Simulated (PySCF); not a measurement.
Gas-phase reaction: InF₃ → InF + F₂

Computed with PySCF (xtb for GFN2) and rigid-rotor harmonic-oscillator thermochemistry at 1 bar. † marks an energy on the PBE0/def2-TZVP geometry and frequencies; other levels use their own. CCSD(T) freezes the core. All species are closed-shell singlets. B3LYP is the form with VWN-RPA correlation. In: scalar-relativistic def2 core potential, no spin-orbit coupling. CCSD(T) isn't extrapolated to the basis-set limit; its ΔH°(298 K) is 509.7 kJ in def2-SVP and 513.7 kJ in def2-TZVPP. The harmonic model lacks anharmonicity and excited electronic states, which grow with temperature; levels with a mode under 35 cm⁻¹ are left out.

ΔH° and ΔS° at 298 K: B3LYP/def2-TZVP† 484 kJ, 128 J/K; BLYP/def2-TZVP† 456 kJ, 128 J/K; CCSD(T)/def2-SVP† 510 kJ, 128 J/K; GFN2-xTB 301 kJ, 110 J/K; M06-2X/def2-TZVP† 541 kJ, 128 J/K.

With the heat capacities included, give log10 K (1 bar) at 600, 800, 1400, 1600, 2000 K from B3LYP/def2-TZVP†, BLYP/def2-TZVP†, CCSD(T)/def2-SVP†, GFN2-xTB, M06-2X/def2-TZVP†.


```json
[
 {"T (K)": "600", "B3LYP/def2-TZVP†": "-35.5", "BLYP/def2-TZVP†": "-33.1", "CCSD(T)/def2-SVP†": "-37.7", "GFN2-xTB": "-20.5", "M06-2X/def2-TZVP†": "-40.4"},
 {"T (K)": "800", "B3LYP/def2-TZVP†": "-25.0", "BLYP/def2-TZVP†": "-23.2", "CCSD(T)/def2-SVP†": "-26.7", "GFN2-xTB": "-14.1", "M06-2X/def2-TZVP†": "-28.7"},
 {"T (K)": "1400", "B3LYP/def2-TZVP†": "-11.6", "BLYP/def2-TZVP†": "-10.6", "CCSD(T)/def2-SVP†": "-12.6", "GFN2-xTB": "-5.8", "M06-2X/def2-TZVP†": "-13.8"},
 {"T (K)": "1600", "B3LYP/def2-TZVP†": "-9.4", "BLYP/def2-TZVP†": "-8.5", "CCSD(T)/def2-SVP†": "-10.3", "GFN2-xTB": "-4.5", "M06-2X/def2-TZVP†": "-11.3"},
 {"T (K)": "2000", "B3LYP/def2-TZVP†": "-6.4", "BLYP/def2-TZVP†": "-5.6", "CCSD(T)/def2-SVP†": "-7.0", "GFN2-xTB": "-2.6", "M06-2X/def2-TZVP†": "-7.9"}
]
```
